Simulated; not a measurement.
A thermal frame of Ti (hcp), cell Ti48, with the crystal as the starting point [in the run: it stayed crystalline; mean temperature 297 K (target 300 K); density 4.53 g/cm³], from MD with PBE at 300 K. DFT level: PBE (plane waves, PAW).

```json
{
 "plane_wave_cutoff": "420 eV",
 "k-points": "one point, (1/4, 1/4, 1/4)",
 "Fermi-Dirac width": "0.086 eV",
 "spin": "not polarised; no spin-orbit coupling"
}
```

A check of the k-sampling: on the last frame of the same run a denser mesh moved the PBE forces by 0.029 eV/Å rms, the static pressure by 0.03 GPa and the free energy by -1 meV/atom.

```yaml
crystal:
  lattice:
    - [8.82885, 0.00000, 0.00000]
    - [0.00000, 10.26896, 0.00000]
    - [0.00000, 0.00000, 9.29873]
  atoms:
    - { symbol: Ti, position: [0.15531, 0.12035, 0.37314] }
    - { symbol: Ti, position: [0.98208, 0.18705, 0.11262] }
    - { symbol: Ti, position: [0.31967, 0.35878, 0.35934] }
    - { symbol: Ti, position: [0.13969, 0.44737, 0.11590] }
    - { symbol: Ti, position: [0.14489, 0.10612, 0.84338] }
    - { symbol: Ti, position: [0.96848, 0.18720, 0.60103] }
    - { symbol: Ti, position: [0.32875, 0.36098, 0.86876] }
    - { symbol: Ti, position: [0.14410, 0.43340, 0.60980] }
    - { symbol: Ti, position: [0.17329, 0.60524, 0.36606] }
    - { symbol: Ti, position: [0.99904, 0.70036, 0.11725] }
    - { symbol: Ti, position: [0.30527, 0.84550, 0.33873] }
    - { symbol: Ti, position: [0.13275, 0.94895, 0.09100] }
    - { symbol: Ti, position: [0.15546, 0.60238, 0.86324] }
    - { symbol: Ti, position: [0.98768, 0.68691, 0.60746] }
    - { symbol: Ti, position: [0.32626, 0.86242, 0.85712] }
    - { symbol: Ti, position: [0.14920, 0.93817, 0.59796] }
    - { symbol: Ti, position: [0.48056, 0.09240, 0.36597] }
    - { symbol: Ti, position: [0.30594, 0.18923, 0.10232] }
    - { symbol: Ti, position: [0.66855, 0.36278, 0.35834] }
    - { symbol: Ti, position: [0.47843, 0.44328, 0.11365] }
    - { symbol: Ti, position: [0.48456, 0.10406, 0.86570] }
    - { symbol: Ti, position: [0.32551, 0.19999, 0.61459] }
    - { symbol: Ti, position: [0.65009, 0.36257, 0.87952] }
    - { symbol: Ti, position: [0.48771, 0.45570, 0.62565] }
    - { symbol: Ti, position: [0.47586, 0.61670, 0.37665] }
    - { symbol: Ti, position: [0.33446, 0.69022, 0.11615] }
    - { symbol: Ti, position: [0.64106, 0.85272, 0.35522] }
    - { symbol: Ti, position: [0.48553, 0.94722, 0.11326] }
    - { symbol: Ti, position: [0.48699, 0.59954, 0.86940] }
    - { symbol: Ti, position: [0.33092, 0.69216, 0.63358] }
    - { symbol: Ti, position: [0.64730, 0.86090, 0.84989] }
    - { symbol: Ti, position: [0.48014, 0.93662, 0.59527] }
    - { symbol: Ti, position: [0.80998, 0.09464, 0.35585] }
    - { symbol: Ti, position: [0.63495, 0.20070, 0.11668] }
    - { symbol: Ti, position: [0.98222, 0.35368, 0.35094] }
    - { symbol: Ti, position: [0.80660, 0.45374, 0.09538] }
    - { symbol: Ti, position: [0.81652, 0.10577, 0.87052] }
    - { symbol: Ti, position: [0.66008, 0.18948, 0.61500] }
    - { symbol: Ti, position: [0.99798, 0.35452, 0.84887] }
    - { symbol: Ti, position: [0.81999, 0.43289, 0.60786] }
    - { symbol: Ti, position: [0.82542, 0.59876, 0.35544] }
    - { symbol: Ti, position: [0.65556, 0.68666, 0.10360] }
    - { symbol: Ti, position: [0.97904, 0.86842, 0.35719] }
    - { symbol: Ti, position: [0.81151, 0.92435, 0.09620] }
    - { symbol: Ti, position: [0.83084, 0.60758, 0.85242] }
    - { symbol: Ti, position: [0.65226, 0.69420, 0.60629] }
    - { symbol: Ti, position: [0.00550, 0.84545, 0.83703] }
    - { symbol: Ti, position: [0.80789, 0.94625, 0.59790] }
```

Forces from the machine-learned potential CHGNet 0.3.0 on some atoms (eV/Å):

```csv
atom,Fx Fy Fz
Ti5,0.054 0.000 0.079
Ti7,-0.128 -0.096 -0.086
Ti12,0.159 -0.029 0.127
Ti16,0.056 0.038 0.003
Ti20,0.014 -0.020 0.109
Ti24,0.001 -0.240 -0.166
Ti30,-0.189 -0.004 -0.190
Ti33,-0.008 0.168 -0.091
Ti39,-0.174 -0.030 0.170
Ti41,0.014 0.135 0.027
```

**Question.** Give the DFT forces on the same atoms (eV/Å), the static pressure (no kinetic part).

**Answer.** 
| atom | Fx Fy Fz |
|---|---|
| Ti5 | 0.047 0.009 0.390 |
| Ti7 | -0.489 -0.002 -0.310 |
| Ti12 | 0.466 -0.004 0.592 |
| Ti16 | 0.585 -0.016 -0.254 |
| Ti20 | -0.091 0.119 0.790 |
| Ti24 | -0.055 -0.803 -0.742 |
| Ti30 | -0.624 0.169 -0.745 |
| Ti33 | -0.055 0.514 -0.362 |
| Ti39 | -0.436 -0.322 0.597 |
| Ti41 | -0.089 0.377 0.003 |
- static pressure (no kinetic part): -0.34 GPa
